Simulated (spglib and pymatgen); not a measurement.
Space group P2₁/c (No. 14); a = 4.259 Å, b = 12.654 Å, c = 13.385 Å, α = 90.00°, β = 108.33°, γ = 90.00°

```
atom  site  symmetry       x       y       z
----  ----  --------  ------  ------  ------
Sn      4e         1  0.0318  0.3759  0.1574
Sn      4e         1  0.4471  0.1577  0.3721
Sn      4e         1  0.5405  0.1024  0.1019
Br      4e         1  0.1352  0.6226  0.6226
F       4e         1  0.1419  0.1568  0.1580
F       4e         1  0.6271  0.4887  0.1217
F       4e         1  0.0806  0.6177  0.0126
F       4e         1  0.5924  0.2749  0.1037
F       4e         1  0.2609  0.6013  0.2255
```

Problem. Generate every atomic position in the conventional cell.

Solution. 36 atoms, in fractional coordinates:

```
atom       x       y       z
----  ------  ------  ------
Sn    0.0318  0.1241  0.6574
Sn    0.0318  0.3759  0.1574
Sn    0.9682  0.6241  0.8426
Sn    0.9682  0.8759  0.3426
Sn    0.4471  0.1577  0.3721
Sn    0.4471  0.3423  0.8721
Sn    0.5529  0.6577  0.1279
Sn    0.5529  0.8423  0.6279
Sn    0.4595  0.6024  0.3981
Sn    0.4595  0.8976  0.8981
Sn    0.5405  0.1024  0.1019
Sn    0.5405  0.3976  0.6019
Br    0.1352  0.6226  0.6226
Br    0.1352  0.8774  0.1226
Br    0.8648  0.1226  0.8774
Br    0.8648  0.3774  0.3774
F     0.1419  0.1568  0.1580
F     0.1419  0.3432  0.6580
F     0.8581  0.6568  0.3420
F     0.8581  0.8432  0.8420
F     0.3729  0.5113  0.8783
F     0.3729  0.9887  0.3783
F     0.6271  0.0113  0.6217
F     0.6271  0.4887  0.1217
F     0.0806  0.6177  0.0126
F     0.0806  0.8823  0.5126
F     0.9194  0.1177  0.4874
F     0.9194  0.3823  0.9874
F     0.4076  0.7251  0.8963
F     0.4076  0.7749  0.3963
F     0.5924  0.2251  0.6037
F     0.5924  0.2749  0.1037
F     0.2609  0.6013  0.2255
F     0.2609  0.8987  0.7255
F     0.7391  0.1013  0.2745
F     0.7391  0.3987  0.7745
```

Structure: Materials Project mp-23452, relaxed with DFT. Worked out with spglib and pymatgen to 0.01 Å.
